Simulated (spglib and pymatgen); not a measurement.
Space group Cmmm (No. 65); a = 8.1004 Å, b = 8.6170 Å, c = 3.6037 Å, α = β = γ = 90.00°

| atom | site | symmetry | x | y | z |
|---|---|---|---|---|---|
| Os | 2a | mmm | 0.0000 | 0.0000 | 0.0000 |
| Cl | 4g | 2mm | 0.2797 | 0.0000 | 0.0000 |
| Cl | 4j | m2m | 0.5000 | 0.3185 | 0.5000 |

### Question
Expand the sites to the full conventional cell.

### Answer
10 atoms, in fractional coordinates:

| atom | x | y | z |
|---|---|---|---|
| Os | 0.0000 | 0.0000 | 0.0000 |
| Os | 0.5000 | 0.5000 | 0.0000 |
| Cl | 0.2203 | 0.5000 | 0.0000 |
| Cl | 0.2797 | 0.0000 | 0.0000 |
| Cl | 0.7203 | 0.0000 | 0.0000 |
| Cl | 0.7797 | 0.5000 | 0.0000 |
| Cl | 0.0000 | 0.1815 | 0.5000 |
| Cl | 0.0000 | 0.8185 | 0.5000 |
| Cl | 0.5000 | 0.3185 | 0.5000 |
| Cl | 0.5000 | 0.6815 | 0.5000 |

Coordinates from mp-571035 of the Materials Project (computed, not measured). By spglib and pymatgen, symprec 0.01 Å.
